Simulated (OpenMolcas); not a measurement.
**Spin-orbit levels of [TiI6]3-**

[TiI6]3-, a model complex in vacuum: trigonal prismatic, Ti–I 2.83 Å; shape imposed, not necessarily the one it adopts.

Levels from SA-CASSCF(1,5) on the 3d orbitals, SC-NEVPT2, ANO-RCC-VDZP on Ti and ANO-RCC-VDZ on I, scalar-relativistic DKH2, RICD integrals (OpenMolcas 26.06), with spin-orbit coupling by RASSI and atomic mean-field integrals over 10 states.

```json
[
 {"E (cm⁻¹)": "0.0", "states": "2", "spin-free parts": "²A₁' 100 %"},
 {"E (cm⁻¹)": "1580", "states": "2", "spin-free parts": "²E' 100 %"},
 {"E (cm⁻¹)": "1690", "states": "2", "spin-free parts": "²E' 100 %"},
 {"E (cm⁻¹)": "9940", "states": "2", "spin-free parts": "²E'' 100 %"},
 {"E (cm⁻¹)": "9940", "states": "2", "spin-free parts": "²E'' 100 %"}
]
```

Ligand-to-metal charge-transfer configurations lie outside the minimal active space. Bond lengths were set by rule and not optimised; energies are vertical at this geometry. Anions stand alone here, with no counter-ions or solvent.
